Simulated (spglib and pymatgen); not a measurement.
**LuTiGe structure problem**

```yaml
crystal:
  lattice:
    - [3.98496, 0.00000, 0.00000]
    - [0.00000, 3.98496, 0.00000]
    - [0.00000, 0.00000, 7.51818]
  atoms:
    - { symbol: Lu, position: [0.00000, 0.50000, 0.34693] }
    - { symbol: Lu, position: [0.50000, 0.00000, 0.65307] }
    - { symbol: Ti, position: [0.50000, 0.50000, 0.00000] }
    - { symbol: Ti, position: [0.00000, 0.00000, 0.00000] }
    - { symbol: Ge, position: [0.50000, 0.00000, 0.25176] }
    - { symbol: Ge, position: [0.00000, 0.50000, 0.74824] }
```

Problem. Give the reciprocal lattice vectors (with 2π) and the volume of the Brillouin zone.

Solution. rows in 1/Å:
```
1.5767  0.0000  0.0000
0.0000  1.5767  0.0000
0.0000  0.0000  0.8357
```

Zone volume 2.078 Å⁻³.

Problem. Reduce the Γ-centred 8×8×6 Monkhorst–Pack mesh by symmetry and time reversal: how many points are left?

Solution. 60 of 384.

The structure is the DFT-relaxed one (GGA, GGA+U or r2SCAN) of Materials Project entry mp-19959. (spglib and pymatgen; tolerance 0.01 Å.)
